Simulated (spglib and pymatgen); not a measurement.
Space group Cmcm (No. 63); a = 7.101 Å, b = 10.639 Å, c = 4.809 Å, α = β = γ = 90.00°

| atom | site | symmetry | x | y | z |
|---|---|---|---|---|---|
| Tm | 4c | m2m | 0.0000 | 0.6319 | 0.2500 |
| Cd | 4c | m2m | 0.0000 | 0.1766 | 0.2500 |
| Cd | 8g | ..m | 0.2850 | 0.4043 | 0.2500 |

All Cd atoms are moved by 0.15 Å along [110], the rest is kept.

**Question.** Which space group has the crystal after this change?

**Answer.** Monoclinic, point group m (order 2, from 8), Pearson symbol mP8. (No energy is implied.) Sites in one of the equivalent settings:

Space group Pm (No. 6); a = c = 6.396 Å, b = 4.809 Å, α = γ = 90.00°, β = 112.56°

| atom | site | symmetry | x | y | z |
|---|---|---|---|---|---|
| Tm | 1b | m | 0.6319 | 0.5000 | 0.3681 |
| Tm | 1a | m | 0.3681 | 0.0000 | 0.6319 |
| Cd | 1b | m | 0.1531 | 0.5000 | 0.8234 |
| Cd | 1a | m | 0.8000 | 0.0000 | 0.1766 |
| Cd | 1b | m | 0.0959 | 0.5000 | 0.3107 |
| Cd | 1a | m | 0.8572 | 0.0000 | 0.6893 |
| Cd | 1a | m | 0.2872 | 0.0000 | 0.1194 |
| Cd | 1b | m | 0.6659 | 0.5000 | 0.8806 |

The structure is the DFT-relaxed one (GGA, GGA+U or r2SCAN) of Materials Project entry mp-30502. Analysis: spglib and pymatgen, 0.01 Å.
